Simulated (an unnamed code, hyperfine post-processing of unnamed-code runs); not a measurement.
# From spin density to shift: 19F in CaCrF6

A spin-polarised calculation (DFT, PBEsol+U, plane-wave PAW, default files (PAW set soft_2), collinear spin, scalar-relativistic; the unnamed code) with all Cr moments parallel (S = 1 each) puts a spin density ρ↑ − ρ↓ of -0.01907 e/Å³, counted along the moments, at one F nucleus (bonded to 1 Cr at 1.83 Å). Take g = 2, spin-only moments and Θ = 0 K (a pure Curie law); γ/2π of 19F is 40.0776 MHz/T.

**Task.** Find the contact field, the hyperfine constant and the contact shift at 320 K and 400 K, supposing that the crystal is a paramagnet with these local moments at both.

1. A spin density ρ_s carries a moment density μB ρ_s, and the contact field is B_c = (2μ₀/3) μB ρ_s. For 1 e/Å³ that is 7.769 T, so B_c = -0.1482 T.

2. With H = A S·I summed over the ions, A = γB_c/(2πS) = 40.0776 × −0.1482 / 1 = -5.94 MHz.

3. In a field B0 the paramagnet reaches only a fraction of saturation, M/M_sat = g μB (S + 1) B0 / [3 k_B (T − Θ)]. At 320 K this is 2.7988e-03 per tesla, or 0.658 % at 2.35 T.

4. The shift is that fraction of B_c over B0, so B0 drops out: δ = -0.1482 × 2.7988e-03 × 10⁶ = -415 ppm at 320 K.

5. At 400 K it scales by (320 − Θ)/(400 − Θ) = 0.800, to -332 ppm.

6. The sign says that the spin at the nucleus is opposite to the Cr moments. Over this level and the 1 other of the session's ladder with the same moment and an open gap (any hybrids aside), the field runs from -0.193 to -0.148 T. The valence electrons alone give -0.220 T; the rest is the cores' response, which is the less certain part. Orbital and pseudocontact parts are not included.

Wall times in the study that this comes from, which may hold more runs than are used here (unnamed code, CaCrF6, 16 atoms, cutoff 420 eV), all on 4 threads of Arm Neoverse V2, shared host:

| run | level | k-mesh | runs | wall time |
| --- | --- | --- | --- | --- |
| relaxation of atoms and fields at the nuclei | PBEsol+U, spin-polarised | 3×5×4 | 1 | 61 s |
| SCF and fields at the nuclei | PBEsol+U, spin-polarised | 3×5×5 | 3 | 24 to 44 s each |
| SCF and fields at the nuclei | PBEsol, spin-polarised | 3×5×5 | 1 | 38 s |
| SCF and fields at the nuclei (altered settings) | LDA+U, spin-polarised | 4×8×8 | 1 | 1.9 min |

[Hosts, paths, dates, database ids (printed as entryN), source tags and the programs' standing remarks are cut or masked in the printed files.]
